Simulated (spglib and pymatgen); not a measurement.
**KY₂Cl₇: one structure**

Space group P2₁/c (No. 14); a = 6.9154 Å, b = 12.5993 Å, c = 12.8305 Å, α = γ = 90.00°, β = 90.22°

```tsv
atom	site	symmetry	x	y	z
K	4e	1	0.7846	0.2050	0.0357
Y	4e	1	0.2265	0.0370	0.2631
Y	4e	1	0.2759	0.3397	0.2522
Cl	4e	1	0.0566	0.4731	0.3693
Cl	4e	1	0.2511	0.1853	0.1037
Cl	4e	1	0.4924	0.1779	0.3281
Cl	4e	1	0.0212	0.4253	0.1171
Cl	4e	1	0.5390	0.4419	0.3743
Cl	4e	1	0.0045	0.2029	0.3265
Cl	4e	1	0.5415	0.4104	0.1177
```

Q: Treat the ions as point charges K +1, Y +3, Cl -1: what are the Madelung potentials and the lattice sum per formula unit?

A: Ewald energy -101.63 eV per KY2Cl7 (-9806 kJ/mol). Potentials: K (4e) -9.31 V, Y (4e at 0.227, 0.037, 0.263) -21.37 V, Y (4e at 0.276, 0.340, 0.252) -21.31 V, Cl (4e at 0.057, 0.473, 0.369) 9.45 V, Cl (4e at 0.251, 0.185, 0.104) 9.06 V, Cl (4e at 0.492, 0.178, 0.328) 9.59 V, Cl (4e at 0.021, 0.425, 0.117) 9.35 V, Cl (4e at 0.539, 0.442, 0.374) 9.33 V, Cl (4e at 0.005, 0.203, 0.327) 9.82 V, Cl (4e at 0.541, 0.410, 0.118) 9.32 V (zero of potential: the cell average). This is the point-charge term alone, without repulsion, polarisation or covalency.

The structure is the DFT-relaxed one (GGA, GGA+U or r2SCAN) of Materials Project entry mp-1211540. By spglib and pymatgen, symprec 0.01 Å.
